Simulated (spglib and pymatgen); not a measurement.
Simulated powder pattern, Cu Kα1, λ = 1.54056 Å (kinematic, ideal powder, no thermal factors, no anomalous dispersion; the 14 strongest lines at most, above 1 %, up to 2θ = 90°):

```tsv
2θ (°)	I/Imax (%)
15.99	68
17.19	70
17.46	48
23.20	100
23.29	75
23.61	82
23.83	76
24.31	68
25.55	64
32.30	25
37.12	21
40.05	23
41.21	15
43.10	19
```

Question: Pick the candidate that matches the pattern.
A) SbCl3F2, I4 (No. 79), a = b = 13.0849 Å, c = 7.1145 Å, α = β = γ = 90.00°
B) SbCl4F, I-4 (No. 82), a = b = 13.0819 Å, c = 7.9626 Å, α = β = γ = 90.00°
C) SbS8Cl3, P-1 (No. 2), a = 8.2523 Å, b = 8.8861 Å, c = 10.9618 Å, α = 95.57°, β = 107.60°, γ = 111.25°
D) SbClF8, P-1 (No. 2), a = 5.0948 Å, b = 5.5448 Å, c = 10.3418 Å, α = 91.11°, β = 94.40°, γ = 92.55°

Answer: D, SbClF8, P-1 (No. 2), a = 5.0948 Å, b = 5.5448 Å, c = 10.3418 Å, α = 91.11°, β = 94.40°, γ = 92.55°

Other candidates: SbCl4F, DFT-relaxed, Materials Project mp-23412; SbCl3F2, DFT-relaxed, Materials Project mp-560748; SbS8Cl3, DFT-relaxed, Materials Project mp-28064.

Coordinates from mp-27314 of the Materials Project (computed, not measured). Worked out with spglib and pymatgen to 0.01 Å.
